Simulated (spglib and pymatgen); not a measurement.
**Gd2Zn17 structure problem**

```yaml
crystal:
  lattice:
    - [4.44675, 2.56733, 4.32907]
    - [-4.44675, 2.56733, 4.32907]
    - [0.00000, -5.13466, 4.32907]
  atoms:
    - { symbol: Gd, position: [0.33630, 0.33630, 0.33630] }
    - { symbol: Gd, position: [0.66370, 0.66370, 0.66370] }
    - { symbol: Zn, position: [0.65000, 0.65000, 0.16130] }
    - { symbol: Zn, position: [0.16130, 0.65000, 0.65000] }
    - { symbol: Zn, position: [0.65000, 0.16130, 0.65000] }
    - { symbol: Zn, position: [0.29385, 0.70615, 0.00000] }
    - { symbol: Zn, position: [0.00000, 0.29385, 0.70615] }
    - { symbol: Zn, position: [0.70615, 0.00000, 0.29385] }
    - { symbol: Zn, position: [0.00000, 0.70615, 0.29385] }
    - { symbol: Zn, position: [0.70615, 0.29385, 0.00000] }
    - { symbol: Zn, position: [0.29385, 0.00000, 0.70615] }
    - { symbol: Zn, position: [0.35000, 0.35000, 0.83870] }
    - { symbol: Zn, position: [0.83870, 0.35000, 0.35000] }
    - { symbol: Zn, position: [0.35000, 0.83870, 0.35000] }
    - { symbol: Zn, position: [0.00000, 0.00000, 0.50000] }
    - { symbol: Zn, position: [0.50000, 0.00000, 0.00000] }
    - { symbol: Zn, position: [0.00000, 0.50000, 0.00000] }
    - { symbol: Zn, position: [0.90080, 0.90080, 0.90080] }
    - { symbol: Zn, position: [0.09920, 0.09920, 0.09920] }
```

Question: Give the reciprocal lattice vectors (with 2π) and the volume of the Brillouin zone.

Answer: rows in 1/Å:
```
 0.7065   0.4079   0.4838
-0.7065   0.4079   0.4838
 0.0000  -0.8158   0.4838
```

Zone volume 0.8365 Å⁻³.

Question: Reduce the Γ-centred 8×8×8 Monkhorst–Pack mesh by symmetry and time reversal: how many points are left?

Answer: 65 of 512.

The structure is the DFT-relaxed one (GGA, GGA+U or r2SCAN) of Materials Project entry mp-542437. By spglib and pymatgen, symprec 0.01 Å.
